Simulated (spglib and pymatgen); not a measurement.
Space group Pnma (No. 62); a = 10.5986 Å, b = 3.7828 Å, c = 11.4011 Å, α = β = γ = 90.00°

```csv
atom,site,symmetry,x,y,z
Sm,4c,.m.,0.1092,0.2500,0.7217
Sm,4c,.m.,0.1371,0.2500,0.0566
Ti,4c,.m.,0.1795,0.2500,0.3782
O,4c,.m.,0.0076,0.7500,0.1042
O,4c,.m.,0.0159,0.2500,0.3428
O,4c,.m.,0.2234,0.2500,0.5393
O,4c,.m.,0.2356,0.7500,0.3811
O,4c,.m.,0.2629,0.2500,0.2301
```

Which lines does a powder of this crystal give with Mo Kα radiation (λ = 0.71073 Å)?

Simulated powder pattern, Mo Kα, λ = 0.71073 Å (kinematic, ideal powder, no thermal factors, no anomalous dispersion; the 30 strongest lines at most, above 1 %, up to 2θ = 45°):

```tsv
2θ (°)	I/Imax (%)	hkl
5.25	22	(101)
8.12	8.6	(102)
8.48	10	(201)
11.40	22	(103)
12.00	6.8	(111)
13.22	75	(203)
13.26	100	(210)
13.59	11	(302)
15.23	37	(013)
15.42	14	(400)
15.72	13	(113)
15.79	7.9	(303)
17.38	8.8	(312)
19.16	12	(313)
19.56	6.6	(214)
20.18	6.8	(412)
21.66	22	(020)
21.74	42	(413)
21.91	16	(106)
23.31	7.9	(512)
24.47	17	(116)
25.39	6.9	(216)
25.46	25	(223)
25.64	6.1	(603)
25.66	12	(610)+(322)
26.69	7.1	(420)
26.85	10	(316)
31.00	11	(126)
33.68	7.1	(230)
38.03	7.0	(433)
```

The structure is the DFT-relaxed one (GGA, GGA+U or r2SCAN) of Materials Project entry mp-770806. By spglib and pymatgen, symprec 0.01 Å.
